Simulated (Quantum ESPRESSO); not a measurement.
## GdBRh3: parallel moments in the primitive cell: run 1, typed as ferro +

Quantum ESPRESSO 7.5; PBE with U = 4.8 eV on Gd f (atomic projectors); plane waves with SSSP 1.3 efficiency PBE potentials, no spin-orbit coupling.

The signs are those of the starting moments on the seeded atoms, the atoms that are given a moment.

The input, pw.in:

```
&CONTROL
  calculation = 'scf'
  prefix = 'pwscf'
  outdir = './tmp'
  pseudo_dir = './pseudo'
  disk_io = 'nowf'
/
&SYSTEM
  ibrav = 0
  nat = 5
  ntyp = 3
  ecutwfc = 60
  ecutrho = 400
  nbnd = 50
  occupations = 'smearing'
  smearing = 'fd'
  degauss = 0.00734986
  nspin = 2
  starting_magnetization(1) = 0.3889
  starting_magnetization(2) = 0
  starting_magnetization(3) = 0
/
&ELECTRONS
  conv_thr = 1d-08
  electron_maxstep = 150
  mixing_beta = 0.3
/
ATOMIC_SPECIES
Gd    157.2500 Gd.paw.z_18.atompaw.wentzcovitch.v1.2.upf
B      10.8100 b_pbe_v1.4.uspp.F.UPF
Rh    102.9055 Rh_ONCV_PBE-1.0.oncvpsp.upf
CELL_PARAMETERS angstrom
   4.1830000000    0.0000000000    0.0000000000
   0.0000000000    4.1830000000    0.0000000000
   0.0000000000    0.0000000000    4.1830000000
ATOMIC_POSITIONS crystal
Gd      0.0000000000    0.0000000000    0.0000000000
B       0.5000000000    0.5000000000    0.5000000000
Rh      0.0000000000    0.5000000000    0.5000000000
Rh      0.5000000000    0.0000000000    0.5000000000
Rh      0.5000000000    0.5000000000    0.0000000000
K_POINTS automatic
8 8 8 0 0 0
HUBBARD {atomic}
U Gd-4f 4.8000
```

On the command line:

```
> OMP_NUM_THREADS=1 mpirun -n 4 pw.x -nk 4 -in pw.in > pw.out
```

Q: Predict the spin moment in the atom's sphere.

By Hund's rule a half-filled 4f shell holds seven parallel spins, so Gd carries about 7 μB. The site moments add up to 6.80 μB, near the cell's 6.89 μB; the rest lies between the atoms. Symmetry leaves 3 kinds of site among the 5 atoms, and equivalent atoms carry values of equal size.

Spin density in the ac plane at fractional y = 0.500, with atoms of B and Rh within 0.2 Å of it.

Valence density in the ac plane at fractional y = 0.500, with atoms of B and Rh within 0.2 Å of it. It is the smooth field of the valence electrons, not physical close to the nuclei.

Spin moment in the atom's sphere by atom:

```
atom  spin moment in the atom's sphere (μB)
 Gd1                                   7.03
  B2                                   0.00
 Rh3                                  -0.08
 Rh4                                  -0.08
 Rh5                                  -0.08
```

This step gave:

```yaml
magnetization: 6.89 μB
absolute_magnetization: 7.447 μB
final_state: ferromagnetic
```

Ten even steps from '_' (-4.10 × 1e-2 e/Å³) to '@' (0.37 × 1e-2 e/Å³), each cell a mean:
```
@@@@@@%%==__==**....##@@@@@@
@@@@@@%%##--::--::++%%@@@@@@
@@@@@@@@%%########%%%%@@@@@@
**##%%@@@@@@@@@@@@@@@@%%%%##
..::**%%@@@@@@@@@@@@@@%%++..
--__==%%@@@@@@@@@@@@@@##::..
@@==++%%@@@@@@@@@@@@@@##--**
##::==%%@@@@@@@@@@@@@@##::==
____++%%@@@@@@@@@@@@@@##--__
==++%%%%@@@@@@@@@@@@@@%%##==
%%%%@@@@%%%%%%%%%%%%@@@@%%%%
@@@@@@@@%%++==++==**%%@@@@@@
@@@@@@%%++__::==__::##@@@@@@
@@@@@@%%==__##@@--..**@@@@@@
```
Columns run along a (4.2 Å), rows up along c (4.2 Å). Atoms in or near the plane, at fractional coordinates: B at (0.50, 0.50), Rh at (0.00, 0.50), Rh at (0.50, 0.00).

Ten even steps from '_' (0.1 e/Å³) to '@' (8.1 e/Å³), each cell a mean:
```
________::##@@@@@@==________
__________--**##++::________
__________..::::..__________
..__________________________
++--..__________________::==
@@##--________________..++@@
%%@@==..______________::##@@
@@@@==..______________::**@@
##++::________________..--##
::..______________________::
____________....____________
__________::====--..________
________..++@@@@##--________
________::##@@%%@@++..______
```
Columns run along a (4.2 Å), rows up along c (4.2 Å). Atoms in or near the plane, at fractional coordinates: B at (0.50, 0.50), Rh at (0.00, 0.50), Rh at (0.50, 0.00).

Wall times in the study that this comes from, which may hold more runs than are used here (Quantum ESPRESSO's pw.x, SCF, GdBRh3, 5 atoms, k-mesh 8×8×8, cutoff 816.3 eV), all on 4 MPI ranks of Arm Neoverse V1, shared host:

| level | wall time |
| --- | --- |
| PBE+U, spin-polarised | 1.8 min |
| PBE+U | 77 s |

[Logs and program files are shortened in this print: banners, set-up blocks, solver, clock and traceback lines can be left out without a mark of their own.]

[Logs are printed without paths, hosts, clocks, repeated set-up lines and the standing remarks that a program may print on its own settings, such as how far it seeks lower states.]

[Hosts, paths, dates, database ids (printed as entryN), source tags and the programs' standing remarks are cut or masked in the printed files.]

[Where a cell is said to come from a database of computed structures, the database is the Materials Project.]
